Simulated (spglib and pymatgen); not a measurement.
Consider the following.

```cif
data_H8Ca4O18P4
_chemical_formula_sum 'Ca4 H8 P4 O18'
_space_group_name_H-M_alt 'P 1'
_space_group_IT_number 1
_cell_length_a 6.74747
_cell_length_b 7.40705
_cell_length_c 8.34123
_cell_angle_alpha 85.142
_cell_angle_beta 77.284
_cell_angle_gamma 73.005
loop_
_space_group_symop_operation_xyz
  'x, y, z'
loop_
_atom_site_label
_atom_site_type_symbol
_atom_site_fract_x
_atom_site_fract_y
_atom_site_fract_z
_atom_site_occupancy
Ca1 Ca 0.31050 0.24800 0.49510 1
Ca2 Ca 0.68950 0.75200 0.50490 1
Ca3 Ca 0.25720 0.86660 0.24460 1
Ca4 Ca 0.74280 0.13340 0.75540 1
H1 H 0.09840 0.52250 0.26220 1
H2 H 0.90160 0.47750 0.73780 1
H3 H 0.32770 0.46250 0.15070 1
H4 H 0.67230 0.53750 0.84930 1
H5 H 0.34220 0.23520 0.97650 1
H6 H 0.65780 0.76480 0.02350 1
H7 H 0.31740 0.42080 0.86640 1
H8 H 0.68260 0.57920 0.13360 1
P1 P 0.26130 0.99020 0.81270 1
P2 P 0.73870 0.00980 0.18730 1
P3 P 0.16660 0.71230 0.64400 1
P4 P 0.83340 0.28770 0.35600 1
O1 O 0.25380 0.01880 0.99180 1
O2 O 0.74620 0.98120 0.00820 1
O3 O 0.48010 0.98480 0.70140 1
O4 O 0.51990 0.01520 0.29860 1
O5 O 0.09280 0.13560 0.73600 1
O6 O 0.90720 0.86440 0.26400 1
O7 O 0.22300 0.78290 0.80550 1
O8 O 0.77700 0.21710 0.19450 1
O9 O 0.17860 0.50340 0.68130 1
O10 O 0.82140 0.49660 0.31870 1
O11 O 0.33940 0.74300 0.49930 1
O12 O 0.66060 0.25700 0.50070 1
O13 O 0.94290 0.82890 0.62820 1
O14 O 0.05710 0.17110 0.37180 1
O15 O 0.24950 0.50770 0.26210 1
O16 O 0.75050 0.49230 0.73790 1
O17 O 0.40830 0.33910 0.93740 1
O18 O 0.59170 0.66090 0.06260 1
```

**Question.** Determine the space group and list the independent atoms.

**Answer.** Triclinic, point group -1, Pearson symbol aP34; the primitive cell holds 34 atoms. Sites, in one of the equivalent choices of origin:

Space group P-1 (No. 2); a = 6.7475 Å, b = 7.4071 Å, c = 8.3412 Å, α = 85.14°, β = 77.28°, γ = 73.01°

```json
[
 {"atom": "Ca", "site": "2i", "symmetry": "1", "x": "0.3105", "y": "0.2480", "z": "0.4951"},
 {"atom": "Ca", "site": "2i", "symmetry": "1", "x": "0.2572", "y": "0.8666", "z": "0.2446"},
 {"atom": "H", "site": "2i", "symmetry": "1", "x": "0.0984", "y": "0.5225", "z": "0.2622"},
 {"atom": "H", "site": "2i", "symmetry": "1", "x": "0.3277", "y": "0.4625", "z": "0.1507"},
 {"atom": "H", "site": "2i", "symmetry": "1", "x": "0.6578", "y": "0.7648", "z": "0.0235"},
 {"atom": "H", "site": "2i", "symmetry": "1", "x": "0.6826", "y": "0.5792", "z": "0.1336"},
 {"atom": "P", "site": "2i", "symmetry": "1", "x": "0.7387", "y": "0.0098", "z": "0.1873"},
 {"atom": "P", "site": "2i", "symmetry": "1", "x": "0.8334", "y": "0.2877", "z": "0.3560"},
 {"atom": "O", "site": "2i", "symmetry": "1", "x": "0.2538", "y": "0.0188", "z": "0.9918"},
 {"atom": "O", "site": "2i", "symmetry": "1", "x": "0.5199", "y": "0.0152", "z": "0.2986"},
 {"atom": "O", "site": "2i", "symmetry": "1", "x": "0.0928", "y": "0.1356", "z": "0.7360"},
 {"atom": "O", "site": "2i", "symmetry": "1", "x": "0.7770", "y": "0.2171", "z": "0.1945"},
 {"atom": "O", "site": "2i", "symmetry": "1", "x": "0.1786", "y": "0.5034", "z": "0.6813"},
 {"atom": "O", "site": "2i", "symmetry": "1", "x": "0.6606", "y": "0.2570", "z": "0.5007"},
 {"atom": "O", "site": "2i", "symmetry": "1", "x": "0.0571", "y": "0.1711", "z": "0.3718"},
 {"atom": "O", "site": "2i", "symmetry": "1", "x": "0.2495", "y": "0.5077", "z": "0.2621"},
 {"atom": "O", "site": "2i", "symmetry": "1", "x": "0.5917", "y": "0.6609", "z": "0.0626"}
]
```

The structure is the DFT-relaxed one (GGA, GGA+U or r2SCAN) of Materials Project entry mp-706426. Worked out with spglib and pymatgen to 0.01 Å.
